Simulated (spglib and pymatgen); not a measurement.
Mo₃(Se₂S)₂ in P3m1

Space group P3m1 (No. 156); a = b = 3.273 Å, c = 29.285 Å, α = β = 90.00°, γ = 120.00°

```
atom  site  symmetry       x       y       z
----  ----  --------  ------  ------  ------
Mo      1c       3m.  0.6667  0.3333  0.1162
Mo      1c       3m.  0.6667  0.3333  0.5779
Mo      1a       3m.  0.0000  0.0000  0.3469
Se      1c       3m.  0.6667  0.3333  0.4040
Se      1a       3m.  0.0000  0.0000  0.5208
Se      1a       3m.  0.0000  0.0000  0.6349
Se      1c       3m.  0.6667  0.3333  0.2899
S       1a       3m.  0.0000  0.0000  0.0641
S       1a       3m.  0.0000  0.0000  0.1683
```

All Se atoms are moved by 0.15 Å along [001], the rest is kept.

Give the symmetry of the changed crystal and its independent sites.

Trigonal, point group 3m (order 6, from 6), Pearson symbol hP9. Geometry alone; nothing is said of energy. Sites in one of the equivalent settings:

Space group P3m1 (No. 156); a = b = 3.2732 Å, c = 29.2854 Å, α = β = 90.00°, γ = 120.00°

| atom | site | symmetry | x | y | z |
|---|---|---|---|---|---|
| Mo | 1c | 3m. | 0.6667 | 0.3333 | 0.1162 |
| Mo | 1c | 3m. | 0.6667 | 0.3333 | 0.5779 |
| Mo | 1a | 3m. | 0.0000 | 0.0000 | 0.3469 |
| Se | 1c | 3m. | 0.6667 | 0.3333 | 0.4091 |
| Se | 1a | 3m. | 0.0000 | 0.0000 | 0.5259 |
| Se | 1a | 3m. | 0.0000 | 0.0000 | 0.6400 |
| Se | 1c | 3m. | 0.6667 | 0.3333 | 0.2950 |
| S | 1a | 3m. | 0.0000 | 0.0000 | 0.0641 |
| S | 1a | 3m. | 0.0000 | 0.0000 | 0.1683 |

Structure: Materials Project mp-1025906, relaxed with DFT. By spglib and pymatgen, symprec 0.01 Å.
